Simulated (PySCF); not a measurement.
Gas-phase reaction: H2Te + 6 OH → TeO2 + 4 H2O

Computed with PySCF and rigid-rotor harmonic-oscillator thermochemistry at 1 bar. † marks an energy on the PBE0/def2-TZVP geometry and frequencies. MP2 and CCSD(T) freeze the core. Open shells (unrestricted): OH (multiplicity 2, electronic degeneracy 4); the rest are closed-shell singlets. Spin-orbit splitting is ignored; it lowers the true energy and changes the entropy of OH. Te: scalar-relativistic def2 core potential, no spin-orbit coupling. MP2 isn't extrapolated to the basis-set limit; its ΔH°(298 K) is -1264.7 kJ in def2-SVP and -1456.2 kJ in def2-TZVPP. CCSD(T) isn't extrapolated to the basis-set limit; its ΔH°(298 K) is -1097.2 kJ in def2-SVP and -1272.0 kJ in def2-TZVPP. The harmonic model lacks anharmonicity and excited electronic states, which grow with temperature; levels with a mode under 35 cm⁻¹ are left out. Warning, large T1 diagnostic: TeO2 (CCSD(T)/def2-SVP†).

ΔH° and ΔS° at 298 K: CCSD(T)/def2-SVP† -1097 kJ, -306 J/K; HF/def2-TZVP† -517 kJ, -306 J/K; MP2/def2-TZVPP† -1456 kJ, -306 J/K.

**Question.** With the heat capacities included, give log10 K (1 bar) at 1000, 1400, 1600, 1800, 2500 K from CCSD(T)/def2-SVP†, HF/def2-TZVP†, MP2/def2-TZVPP†.

**Answer.** 
```csv
T (K),CCSD(T)/def2-SVP†,HF/def2-TZVP†,MP2/def2-TZVPP†
1000,40.7,10.4,59.4
1400,24.1,2.4,37.5
1600,18.9,0.0,30.6
1800,14.8,-2.0,25.3
2500,5.8,-6.4,13.3
```
